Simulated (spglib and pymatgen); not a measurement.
Film: SnP, I4mm (No. 107), a = b = 3.8407 Å, c = 6.0701 Å, α = β = γ = 90.00°.

Substrate: AlN, P6₃mc (No. 186), a = b = 3.1286 Å, c = 5.0170 Å, α = β = 90.00°, γ = 120.00°; face (110).

Problem. How well do low-index faces of SnP match AlN (110)? Give a small common cell within about 3 % in length and 1 % in angle.

Solution. This is not unique; one that fits is lattice matching after Zur and McGill, cells up to 250 Å², about 3 % in length and 1 % in angle, strain as put on the film; geometry alone, chemistry at the interface ignored.

| film face | film meshes | substrate meshes | area (Å²) | side 1 (Å) | side 2 (Å) | angle (°) | strain 1 (%) | strain 2 (%) |
|---|---|---|---|---|---|---|---|---|
| (001) | 13 | 7 | 190.3 | 11.94 | 16.00 | 85.0 | -1.7 | +1.0 |
| (100) | 8 | 7 | 190.3 | 7.38 | 25.83 | 86.2 | +2.8 | -0.8 |
| (110) | 10 | 6 | 163.1 | 5.42 | 30.10 | 90.0 | -0.2 | -0.8 |
| (101) | 12 | 6 | 163.1 | 11.40 | 14.77 | 75.6 | -1.0 | -0.7 |

AlN: Coordinates from mp-661 of the Materials Project (computed, not measured).

Coordinates from mp-7526 of the Materials Project (computed, not measured). (spglib and pymatgen; tolerance 0.01 Å.)
